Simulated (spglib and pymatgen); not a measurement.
# Cs2As2Pt structure problem

```yaml
crystal:
  lattice:
    - [3.52248, -7.52740, 0.00000]
    - [3.52248, 7.52740, 0.00000]
    - [0.00000, 0.00000, 6.52595]
  atoms:
    - { symbol: Cs, position: [0.79371, 0.20629, 0.25000] }
    - { symbol: Cs, position: [0.20629, 0.79371, 0.75000] }
    - { symbol: Cs, position: [0.41403, 0.58597, 0.25000] }
    - { symbol: Cs, position: [0.58597, 0.41403, 0.75000] }
    - { symbol: As, position: [0.92633, 0.73025, 0.25000] }
    - { symbol: As, position: [0.07367, 0.26975, 0.75000] }
    - { symbol: As, position: [0.73025, 0.92633, 0.75000] }
    - { symbol: As, position: [0.26975, 0.07367, 0.25000] }
    - { symbol: Pt, position: [0.00000, 0.00000, 0.00000] }
    - { symbol: Pt, position: [0.00000, 0.00000, 0.50000] }
```

Question: Compute the reciprocal basis b1, b2, b3 (a_i·b_j = 2π δ_ij).

Answer: rows in 1/Å:
```
 0.8919  -0.4174   0.0000
 0.8919   0.4174   0.0000
 0.0000   0.0000   0.9628
```

Zone volume 0.7168 Å⁻³.

Question: Reduce the Γ-centred 5×5×5 Monkhorst–Pack mesh by symmetry and time reversal: how many points are left?

Answer: 27 of 125.

Coordinates from mp-1206558 of the Materials Project (computed, not measured). Worked out with spglib and pymatgen to 0.01 Å.
